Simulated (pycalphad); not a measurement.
An equivalent pycalphad script:

```python
from pycalphad import Database, equilibrium, calculate, variables as v
import numpy as np
db = Database('COST507.tdb')
comps = ['MG', 'AL', 'CU', 'VA']
phases = ['ALCU_DELTA', 'ALCU_EPSILON', 'ALCU_ETA', 'ALCU_PRIME', 'ALCU_THETA', 'ALCU_ZETA', 'ALMG_BETA', 'ALMG_EPS', 'ALMG_GAMMA', 'BCC_A2', 'CUMG2', 'FCC_A1', 'GAMMA_D83', 'GAMMA_H', 'HCP_A3', 'LAVES_C15', 'LAVES_C36', 'LIQUID', 'QPHASE', 'SPHASE', 'TAU', 'VPHASE']
eq = equilibrium(db, comps, phases, {v.X('AL'): 0.0212, v.X('CU'): 0.0402, v.T: np.arange(1050, 349, -20), v.P: 101325, v.N: 1}, output=['HM', 'SM'])
```

All values are pycalphad results on the COST 507 light-alloy database (1999) (1 atm), not direct measurements. These are 1990s assessments: newer ones move some temperatures and phases. Amounts are mole fractions of atoms. Diffusion is slow at the low end, where real alloys seldom reach equilibrium.

Results at three of the temperatures:

```
T = 1030.00 K, P = 101325 Pa, N = 1 mol of atoms
G = -52446 J/mol, H = 28639 J/mol, S = 78.72 J/(mol K)  (SER reference)
chemical potentials (J/mol): Mg -49922, Al -80085, Cu -96812
phase             fraction      x(Mg)      x(Al)      x(Cu)
LIQUID              1.0000     0.9386     0.0212     0.0402
```

```
T = 630.00 K, P = 101325 Pa, N = 1 mol of atoms
G = -25981 J/mol, H = 7293 J/mol, S = 52.82 J/(mol K)  (SER reference)
chemical potentials (J/mol): Mg -24219, Al -50494, Cu -54212
phase             fraction      x(Mg)      x(Al)      x(Cu)
HCP_A3              0.9089     0.9992   0.000789   5.76e-05
LAVES_C15           0.0911     0.3342     0.2249     0.4408
```

```
T = 410.00 K, P = 101325 Pa, N = 1 mol of atoms
G = -15580 J/mol, H = 1263 J/mol, S = 41.08 J/(mol K)  (SER reference)
chemical potentials (J/mol): Mg -13871, Al -38635, Cu -43336
phase             fraction      x(Mg)      x(Al)      x(Cu)
HCP_A3              0.9079     1.0000   3.17e-05   2.97e-07
LAVES_C15           0.0921     0.3334     0.2300     0.4367
```

Changes of the phase set, refined by bisection:

```
T (°C)              phases above              phases below
------  ------------------------  ------------------------
605.8                     liquid              hcp + liquid
524.5               hcp + liquid  hcp + LAVES_C15 + liquid
505.4   hcp + LAVES_C15 + liquid           hcp + LAVES_C15
```

Database names, with the compositions (at.%) that they take in these runs: LAVES_C15: Cu 43-45 Mg 33 Al 22. HCP_A3 is hcp.
